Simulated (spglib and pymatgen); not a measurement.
```cif
data_F24K12Mo4
_chemical_formula_sum 'K12 Mo4 F24'
_space_group_name_H-M_alt 'Fm-3m'
_space_group_IT_number 225
_space_group_name_Hall '-F 4 2 3'
_cell_length_a 8.99296
_cell_length_b 8.99296
_cell_length_c 8.99296
_cell_angle_alpha 90.000
_cell_angle_beta 90.000
_cell_angle_gamma 90.000
loop_
_atom_site_label
_atom_site_type_symbol
_atom_site_symmetry_multiplicity
_atom_site_Wyckoff_symbol
_atom_site_fract_x
_atom_site_fract_y
_atom_site_fract_z
_atom_site_occupancy
K1 K 4 b 0.50000 0.50000 0.50000 1
K2 K 8 c 0.25000 0.25000 0.25000 1
Mo1 Mo 4 a 0.00000 0.00000 0.00000 1
F1 F 24 e 0.00000 0.00000 0.22748 1
```

### Question
Do the factor-group analysis of the Γ-point phonons.

### Answer
Point group m-3m, 10 atoms in the primitive cell, 30 modes. Γ = A1g + Eg + T1g + 2T2g + 5T1u + T2u. Acoustic: T1u. IR active: 4T1u. Raman active: A1g + Eg + 2T2g. Silent: T1g + T2u. (Labels as in phonopy's character tables, standard setting.)

Structure: Materials Project mp-553896, relaxed with DFT. By spglib and pymatgen, symprec 0.01 Å.
